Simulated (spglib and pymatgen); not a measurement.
Film: RbLaS2, R-3m, hexagonal axes (No. 166), a = b = 4.3135 Å, c = 22.9771 Å, α = β = 90.00°, γ = 120.00°.

Substrate: GaAs, F-43m (No. 216), a = b = c = 5.7502 Å, α = β = γ = 90.00°; face (110).

Q: Find a small coincidence cell for low-index faces of RbLaS2 on GaAs (110), and its misfit.

A: This is not unique; one that fits is lattice matching after Zur and McGill, cells up to 250 Å², about 3 % in length and 1 % in angle, strain as put on the film; geometry alone, chemistry at the interface ignored.

```
film face  film meshes  substrate meshes  area (Å²)  side 1 (Å)  side 2 (Å)  angle (°)  strain 1 (%)  strain 2 (%)
---------  -----------  ----------------  ---------  ----------  ----------  ---------  ------------  ------------
(001)               14                10      233.8       11.50       20.33       90.0          +0.8          +2.8
(100)             none                 –          –           –           –          –             –             –
(110)             none                 –          –           –           –          –             –             –
(012)                4                 6      140.3        8.13       17.25       90.0          +1.0          -0.0
```

GaAs: Structure: Materials Project mp-2534, relaxed with DFT.

Structure: Materials Project mp-9361, relaxed with DFT. Analysis: spglib and pymatgen, 0.01 Å.
